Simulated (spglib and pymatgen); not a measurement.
The cell below is in an arbitrary setting: basis, origin, orientation and order of atoms are not standard.

```xyz
10
Lattice="-1.5103 14.3079 -3.1284 -4.6453 -1.2764 -3.5948 -4.4163 9.0789 -2.5421" Properties=species:S:1:pos:R:3 pbc="T T T"
Ba    -5.0134     3.0012    -4.2642
Ba    -5.7686    10.1551    -5.8284
Ca    -6.1462    13.7321    -6.6105
Mo    -5.3910     6.5781    -5.0463
O     -2.7686     3.5573    -2.3371
O     -3.3682    10.8754    -4.1606
O     -4.9388     8.0492    -3.8437
O     -8.1249    14.7725    -7.1390
O     -5.6143    15.4623    -5.1961
O     -7.0734     7.4627    -5.4956
```

Q: Reduce this cell to its standard setting and name the space group.

A: Cubic, point group m-3m, Pearson symbol cF40; the primitive cell holds 10 atoms. Sites, in one of the equivalent choices of origin:

Space group Fm-3m (No. 225); a = b = c = 8.501 Å, α = β = γ = 90.00°

```json
[
 {"atom": "Ba", "site": "8c", "symmetry": "-43m", "x": "0.2500", "y": "0.2500", "z": "0.2500"},
 {"atom": "Ca", "site": "4a", "symmetry": "m-3m", "x": "0.0000", "y": "0.0000", "z": "0.0000"},
 {"atom": "Mo", "site": "4b", "symmetry": "m-3m", "x": "0.5000", "y": "0.5000", "z": "0.5000"},
 {"atom": "O", "site": "24e", "symmetry": "4m.m", "x": "0.0000", "y": "0.0000", "z": "0.2702"}
]
```

The structure is the DFT-relaxed one (GGA, GGA+U or r2SCAN) of Materials Project entry mp-19403. Worked out with spglib and pymatgen to 0.01 Å.
